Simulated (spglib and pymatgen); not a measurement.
Cs$_{2}$Pd$_{3}$Se$_{4}$ in Fmmm

Space group Fmmm (No. 69); a = 6.5640 Å, b = 11.1647 Å, c = 14.5573 Å, α = β = γ = 90.00°

```csv
atom,site,symmetry,x,y,z
Cs,8i,mm2,0.0000,0.0000,0.3462
Pd,4a,mmm,0.0000,0.0000,0.0000
Pd,8e,..2/m,0.2500,0.2500,0.0000
Se,16m,m..,0.0000,0.1678,0.1109
```

Question: Decompose the zone-centre vibrations into irreducible representations and say which are IR or Raman active.

Answer: Point group mmm, 9 atoms in the primitive cell, 27 modes. Γ = 3Ag + B1g + 2B2g + 3B3g + 2Au + 5B1u + 6B2u + 5B3u. Acoustic: B1u + B2u + B3u. IR active: 4B1u + 5B2u + 4B3u. Raman active: 3Ag + B1g + 2B2g + 3B3g. Silent: 2Au. (Labels as in phonopy's character tables, standard setting.)

Structure: Materials Project mp-11694, relaxed with DFT. Analysis: spglib and pymatgen, 0.01 Å.
